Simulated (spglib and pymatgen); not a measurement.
## Eu$_{2}$HoTaO$_{6}$ structure problem

Space group P2₁/c (No. 14); a = 5.7929 Å, b = 5.9018 Å, c = 10.0696 Å, α = 90.00°, β = 125.00°, γ = 90.00°

```csv
atom,site,symmetry,x,y,z
Eu,4e,1,0.2377,0.9572,0.2506
Ho,2b,-1,0.5000,0.5000,0.5000
Ta,2c,-1,0.0000,0.0000,0.5000
O,4e,1,0.6718,0.0282,0.2646
O,4e,1,0.2307,0.1956,0.4532
O,4e,1,0.8601,0.2220,0.0518
```

Problem. List the strongest reflections for Cu Kα radiation (λ = 1.54184 Å).

Solution. Simulated powder pattern, Cu Kα, λ = 1.54184 Å (kinematic, ideal powder, no thermal factors, no anomalous dispersion; the 30 strongest lines at most, above 1 %, up to 2θ = 90°):

```
2θ (°)  I/Imax (%)             hkl
------  ----------  --------------
30.29           47           (020)
30.60          100           (111)
30.64          100        (-1 1 3)
30.87           48        (-2 0 2)
43.80           45        (-2 2 2)
43.91           25           (004)
54.00           16           (131)
54.03           17        (-1 3 3)
54.27           21           (024)
54.58           12           (202)
54.69           10        (-2 0 6)
54.70           22        (-3 1 1)
54.79           23        (-3 1 5)
63.00          5.1           (040)
63.70           13           (222)
63.80           13        (-2 2 6)
64.33          6.8        (-4 0 4)
71.80          5.5        (-2 4 2)
72.25          6.9        (-3 3 1)
72.33          6.7        (-3 3 5)
72.41          9.0           (115)
72.49          9.1        (-1 1 7)
72.74          8.5  (-4 2 4)+(043)
79.95          4.8           (044)
88.85          5.5           (313)
88.92          5.1           (420)
89.07          6.0        (-3 1 9)
89.11          4.5        (-4 2 8)
89.34          5.7        (-5 1 3)
89.46          5.6        (-5 1 7)
```

Coordinates from mp-1181527 of the Materials Project (computed, not measured). (spglib and pymatgen; tolerance 0.01 Å.)
